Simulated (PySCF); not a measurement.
**Worked example: oscillator strength and radiative lifetime**

C₄H₅BO₂, SMILES C=CB1OCC1=O.

The structure is a stationary point at PBE-D3(BJ)/def2-SVP. This is a generated structure with no PubChem entry under its InChIKey; it may be hypothetical. One conformer was computed; it need not be the lowest.

TDA-M06-2X/def2-SVPD (PySCF) puts the first singlet state with f over 0.02 at 5.93 eV (vertical), with the transition dipole (-0.413, 1.258, 0.000) in atomic units.

Q: Find the oscillator strength, the wavelength and the radiative lifetime that this transition would have in vacuum if emission retraced absorption.

A: 
|μ|² = 1.7531 au, so |μ| = 3.37 D. ΔE = 5.93/27.211 = 0.2179 hartree. f = (2/3) ΔE |μ|² = 0.255 (the program prints 0.255).
λ = 1239.84/5.93 = 209 nm; ν = 47829 cm⁻¹.
Einstein's coefficient A = 0.6670 ν² f s⁻¹ (ν in cm⁻¹) = 3.9e8 s⁻¹, so τ = 1/A = 2.6 ns. This state is S3; the lower singlets have f = 0.000, 0.001. The figure is the radiative limit of this one transition; relaxation, internal conversion, crossing to triplets and a medium change what is measured.
